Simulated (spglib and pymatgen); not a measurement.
# Sr2TcO4: one structure

```
CELL_PARAMETERS angstrom
     -1.92257     1.92257     6.48203
      1.92257    -1.92257     6.48203
      1.92257     1.92257    -6.48203
ATOMIC_POSITIONS crystal
  Sr 0.64901 0.64901 0.00000
  Sr 0.35099 0.35099 0.00000
  Tc 0.00000 0.00000 0.00000
  O  0.00000 0.50000 0.50000
  O  0.50000 0.00000 0.50000
  O  0.83739 0.83739 0.00000
  O  0.16261 0.16261 0.00000
```

Problem. Give it as an XYZ file.

Solution. 
```xyz
7
Lattice="-1.9226 1.9226 6.4820 1.9226 -1.9226 6.4820 1.9226 1.9226 -6.4820" Properties=species:S:1:pos:R:3 pbc="T T T"
Sr     0.0000     0.0000     8.4138
Sr     0.0000     0.0000     4.5503
Tc     0.0000     0.0000     0.0000
O      1.9226     0.0000     0.0000
O      0.0000     1.9226     0.0000
O      0.0000     0.0000    10.8560
O      0.0000     0.0000     2.1081
```

Structure: Materials Project mp-1077918, relaxed with DFT. Analysis: spglib and pymatgen, 0.01 Å.
